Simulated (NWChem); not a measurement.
System: C₄H₇N; SMILES C#CCCN

```xyz
12

C      0.5909    -2.2185    -0.0740
C     -0.1410    -1.2513     0.0873
C     -0.9759    -0.0637     0.2576
C     -0.3718     1.1924    -0.3986
N      0.8751     1.5550     0.2620
H      1.2220    -3.0854    -0.2083
H     -1.1112     0.1360     1.3431
H     -1.9851    -0.2572    -0.1664
H     -0.2932     1.0001    -1.5001
H     -1.0978     2.0248    -0.2753
H      1.3002     2.3633    -0.2086
H      1.5465     0.7815     0.1533
```
Atoms are numbered in this order, from 1.

Program: NWChem. Pople sets run with spherical d functions. Geometry: optimised at PBE-D3(BJ)/def2-SVP. Vzz is the largest principal value of the second derivative of the potential at the nucleus (NWChem prints the opposite sign); η is the asymmetry. Non-relativistic.

| level | Vzz N5 (a.u.) | η N5 |
|---|---|---|
| PBE0/6-31G* | -0.991 | 0.15 |
| PBE0/def2-SVP | -1.050 | 0.12 |
| CAM-B3LYP/6-31G* | ___ | 0.13 |

Question: Some entries are withheld; supply them.

Answer: 
- CAM-B3LYP/6-31G*, Vzz N5 (a.u.): -1.019
